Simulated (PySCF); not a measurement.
Gas-phase reaction: SnCl₄ + H = SnHCl₃ + Cl

Energies from PySCF, thermal terms from the rigid-rotor harmonic-oscillator model, ideal gas at 1 bar. † marks an energy on the PBE0/def2-TZVP geometry and frequencies. MP2 and CCSD(T) freeze the core. Open shells (unrestricted): H (multiplicity 2), Cl (multiplicity 2, electronic degeneracy 6); the rest are closed-shell singlets. Spin-orbit splitting is ignored; it lowers the true energy and changes the entropy of Cl. B3LYP is the form with VWN-RPA correlation. Sn: scalar-relativistic def2 core potential, no spin-orbit coupling. SnHCl₃: computed as isolated molecules; such fragments, hydroxides, amides, oligomers or adducts are transient or little studied in the gas. MP2 isn't extrapolated to the basis-set limit; its ΔH°(298 K) is 66.2 kJ in def2-SVP and 78.9 kJ in def2-TZVPP. CCSD(T) isn't extrapolated to the basis-set limit; its ΔH°(298 K) is 39.4 kJ in def2-SVP and 46.7 kJ in def2-TZVPP. The harmonic model lacks anharmonicity and excited electronic states, which grow with temperature; levels with a mode under 35 cm⁻¹ are left out. Soft modes under 120 cm⁻¹ make the harmonic entropy rough for SnCl₄, SnHCl₃.

| level | ΔE electronic, kJ | ΔH°(298 K), kJ | ΔS°(298 K), J/K | ΔG°(2000 K), kJ |
|---|---|---|---|---|
| B3LYP/def2-TZVP† | 27 | 38 | 31 | -7 |
| CCSD(T)/def2-SVP† | 28 | 39 | 31 | -6 |
| MP2/def2-SVP† | 55 | 66 | 31 | 21 |
| MP2/def2-TZVPP† | 68 | 79 | 31 | 33 |
| PBE/def2-TZVP† | 59 | 70 | 31 | 24 |
| PBE0/def2-QZVP† | 51 | 62 | 31 | 16 |
| PBE0/def2-SVP† | 47 | 58 | 31 | 12 |
ΔH° is lowest at B3LYP/def2-TZVP† and highest at MP2/def2-TZVPP†. No reference value is set beside these.
